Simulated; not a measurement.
Input:

Input for the program:
```yaml
crystal:
  periodic: [false, false, false]
  atoms:
    - {symbol: Bi, position_ang: [-0.02891356, -0.01836388, 0.00265666]}
    - {symbol: Cl, position_ang: [1.44424752, -2.31111103, 0.02980168]}
    - {symbol: Cl, position_ang: [-1.50213649, 2.27449898, -0.02409252]}
basis:
  gaussian:
    orbitals: def2-TZVP
hamiltonian:
  xc: b3lyp
  dispersion: d3bj
total_charge: -1
relax: {f_tol: 0.002, max_steps: 150}
```

**Question.** What final total energy does it print?

**Answer.** -1135.31993 Eh (B3LYP-D3(BJ)/def2-TZVP). The basis has 124 functions. The run takes roughly 5 core-minutes.
